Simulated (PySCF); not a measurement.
Gas-phase reaction: CH₂CF₂ + 2 HF = 2 CH₂F₂

Energies from PySCF (xtb for GFN2), thermal terms from the rigid-rotor harmonic-oscillator model, ideal gas at 1 bar. † marks an energy on the PBE0/def2-TZVP geometry and frequencies; other levels use their own. CCSD(T) freezes the core. 6-31G* has spherical d functions here. All species are closed-shell singlets. B3LYP is the form with VWN-RPA correlation. CCSD(T) isn't extrapolated to the basis-set limit; its ΔH°(298 K) is -39.3 kJ in def2-SVP and -13.5 kJ in def2-TZVPP. The harmonic model lacks anharmonicity and excited electronic states, which grow with temperature; levels with a mode under 35 cm⁻¹ are left out.

ΔH° and ΔS° at 298 K: B3LYP/6-31G* -108 kJ, -119 J/K; B3LYP/def2-TZVP† -30 kJ, -119 J/K; CCSD(T)/def2-SVP† -39 kJ, -119 J/K; GFN2-xTB -135 kJ, -121 J/K.

Task: With the heat capacities included, give log10 K (1 bar) at 800, 1000, 1400, 1800, 2500 K from B3LYP/6-31G*, B3LYP/def2-TZVP†, CCSD(T)/def2-SVP†, GFN2-xTB.

Result: 
```csv
T (K),B3LYP/6-31G*,B3LYP/def2-TZVP†,CCSD(T)/def2-SVP†,GFN2-xTB
800,0.3,-4.7,-4.1,2.1
1000,-1.2,-5.2,-4.8,0.2
1400,-3.0,-5.8,-5.5,-1.9
1800,-4.0,-6.2,-5.9,-3.1
2500,-4.9,-6.4,-6.2,-4.2
```
